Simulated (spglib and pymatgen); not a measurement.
```cif
data_C2
_chemical_formula_sum 'C2'
_space_group_name_H-M_alt 'P6/mmm'
_space_group_IT_number 191
_space_group_name_Hall '-P 6 2'
_cell_length_a 2.45617
_cell_length_b 2.45617
_cell_length_c 8.52380
_cell_angle_alpha 90.000
_cell_angle_beta 90.000
_cell_angle_gamma 120.000
loop_
_atom_site_label
_atom_site_type_symbol
_atom_site_symmetry_multiplicity
_atom_site_Wyckoff_symbol
_atom_site_fract_x
_atom_site_fract_y
_atom_site_fract_z
_atom_site_occupancy
C1 C 2 c 0.33333 0.66667 0.00000 1
```

Question: Which lines does a powder of this crystal give with Cu Kα radiation (λ = 1.54184 Å)?

Answer: Simulated powder pattern, Cu Kα, λ = 1.54184 Å (kinematic, ideal powder, no thermal factors, no anomalous dispersion; the 30 strongest lines at most, above 1 %, up to 2θ = 90°):

```csv
2θ (°),d (Å),I/Imax (%),hkl
10.38,8.524,100,(0001)
20.84,4.262,18,(0002)
31.49,2.841,4.8,(0003)
42.42,2.131,1.6,(0004)
42.50,2.127,1.2,(1 0 -1 0)
43.87,2.064,2.1,(1 0 -1 1)
47.79,1.903,1.5,(1 0 -1 2)
```

The structure is the DFT-relaxed one (GGA, GGA+U or r2SCAN) of Materials Project entry mp-990448. By spglib and pymatgen, symprec 0.01 Å.
